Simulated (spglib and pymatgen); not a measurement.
Fe$_{3}$Mo$_{6}$RhN$_{2}$: monoclinic, a = 6.6752 Å, b = 6.6914 Å, c = 6.7004 Å, α = 90.00°, β = 90.24°, γ = 90.00°.

**Question.** Give the spacings of the planes (1 3 -1) and (-1 3 0) and the angle between them.

**Answer.** d(1 3 -1) = 2.018 Å, d(-1 3 0) = 2.115 Å, angle between normals 40.3°; both lie in the zone [316].

**Question.** Compute d for (-1 0 1) and (-2 2 3) and their interplanar angle.

**Answer.** d(-1 0 1) = 4.739 Å, d(-2 2 3) = 1.626 Å, angle between normals 31.0°; both lie in the zone [-2 1 -2].

**Question.** Give the spacings of the planes (1 -1 2) and (-1 3 1) and the angle between them.

**Answer.** d(1 -1 2) = 2.729 Å, d(-1 3 1) = 2.018 Å, angle between normals 104.3°; both lie in the zone [-7 -3 2].

The structure is the DFT-relaxed one (GGA, GGA+U or r2SCAN) of Materials Project entry mp-1224957. Analysis: spglib and pymatgen, 0.01 Å.
